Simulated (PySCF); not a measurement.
Gas-phase reaction: 2 SiH₂F + SiH₄ = 2 SiH₃F + SiH₂

Method: PySCF energies (xtb for GFN2) plus ideal-gas RRHO corrections (1 bar). † marks an energy on the PBE0/def2-TZVP geometry and frequencies; other levels use their own. MP2 freezes the core. 6-31G* has spherical d functions here. Open shells (unrestricted): SiH₂F (multiplicity 2); the rest are closed-shell singlets. GFN2 has no spin-polarisation term. B3LYP is the form with VWN-RPA correlation. SiH₂F: computed as isolated molecules; such fragments, hydroxides, amides, oligomers or adducts are transient or little studied in the gas. MP2 isn't extrapolated to the basis-set limit; its ΔH°(298 K) is -96.8 kJ in def2-SVP and -100.5 kJ in def2-TZVPP. The harmonic model lacks anharmonicity and excited electronic states, which grow with temperature; levels with a mode under 35 cm⁻¹ are left out.

ΔH° and ΔS° at 298 K: B3LYP/6-31G* -102 kJ, -20 J/K; BLYP/def2-TZVP† -96 kJ, -20 J/K; GFN2-xTB -174 kJ, -21 J/K; HF/def2-TZVP† -50 kJ, -20 J/K; M06-2X/def2-TZVP† -104 kJ, -20 J/K; MP2/def2-SVP† -97 kJ, -20 J/K.

Problem. With the heat capacities included, give log10 K (1 bar) at 800, 1200, 1400, 1800, 2500 K from B3LYP/6-31G*, BLYP/def2-TZVP†, GFN2-xTB, HF/def2-TZVP†, M06-2X/def2-TZVP†, MP2/def2-SVP†.

Solution. 
| T (K) | B3LYP/6-31G* | BLYP/def2-TZVP† | GFN2-xTB | HF/def2-TZVP† | M06-2X/def2-TZVP† | MP2/def2-SVP† |
|---|---|---|---|---|---|---|
| 800 | 5.6 | 5.2 | 10.3 | 2.2 | 5.7 | 5.3 |
| 1200 | 3.4 | 3.1 | 6.5 | 1.1 | 3.4 | 3.1 |
| 1400 | 2.7 | 2.5 | 5.4 | 0.8 | 2.8 | 2.5 |
| 1800 | 1.9 | 1.7 | 3.9 | 0.4 | 1.9 | 1.7 |
| 2500 | 1.0 | 0.9 | 2.5 | 0.0 | 1.1 | 0.9 |
